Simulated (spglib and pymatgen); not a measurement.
```
CELL_PARAMETERS angstrom
      5.23033     0.00000     0.00000
      0.00000     3.17058     0.00000
     -0.02602     0.00000     5.88508
ATOMIC_POSITIONS crystal
  Mn 0.00380 0.50000 0.80490
  Mn 0.49770 0.00000 0.30240
  Mn 0.99690 0.00000 0.19680
  Cr 0.50370 0.50000 0.69590
  P  0.68860 0.50000 0.07020
  P  0.18890 0.50000 0.42830
  P  0.30980 0.00000 0.93020
  P  0.81060 0.00000 0.57120
```

Task: Convert this structure to an XYZ file.

Result: 
```xyz
8
Lattice="5.2303 0.0000 0.0000 0.0000 3.1706 0.0000 -0.0260 0.0000 5.8851" Properties=species:S:1:pos:R:3 pbc="T T T"
Mn    -0.0011     1.5853     4.7369
Mn     2.5953     0.0000     1.7796
Mn     5.2090     0.0000     1.1582
Cr     2.6164     1.5853     4.0954
P      3.5998     1.5853     0.4131
P      0.9769     1.5853     2.5206
P      1.5962     0.0000     5.4743
P      4.2248     0.0000     3.3616
```

The structure is the DFT-relaxed one (GGA, GGA+U or r2SCAN) of Materials Project entry mp-1221731. By spglib and pymatgen, symprec 0.01 Å.
